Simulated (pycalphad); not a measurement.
CALPHAD calculation (pycalphad, COST 507 light-alloy database (1999)), 1 atm. These are 1990s assessments: newer ones move some temperatures and phases. Diffusion is slow at the low end, where real alloys seldom reach equilibrium.

Molar enthalpy of Al-14.8W (at.%) in equilibrium (SER reference):

```tsv
T (°C)	H (kJ/mol)	phases
1577	55.54	LIQUID
1477	52.38	LIQUID
1427	50.80	LIQUID
1377	49.23	LIQUID
1277	33.89	AL4W + LIQUID
1177	29.17	AL4W + LIQUID
1077	25.60	AL4W + LIQUID
977	22.28	AL4W + LIQUID
827	15.75	AL5W + LIQUID
727	12.58	AL5W + LIQUID
677	9.70	AL5W + AL12W
627	8.07	AL5W + AL12W
527	4.96	AL5W + AL12W
427	2.01	AL5W + AL12W
327	-0.82	AL5W + AL12W
227	-3.54	AL5W + AL12W
```

Cooling from 1377 °C to 677 °C, across the freezing range, releases 39.5 kJ/mol, or 787 J/g. The slope is 32 J/(mol K) in the liquid and 33 J/(mol K) just below the solidus, where it includes any heat of precipitation. Liquidus 1355 °C, solidus 696 °C. Changes were sought between steps of 50 K, so a narrower field can be missed.

Database names, with the compositions (at.%) that they take in these runs: AL4W: Al 80 W 20; AL5W: Al 83 W 17; AL12W: Al 92 W 8.
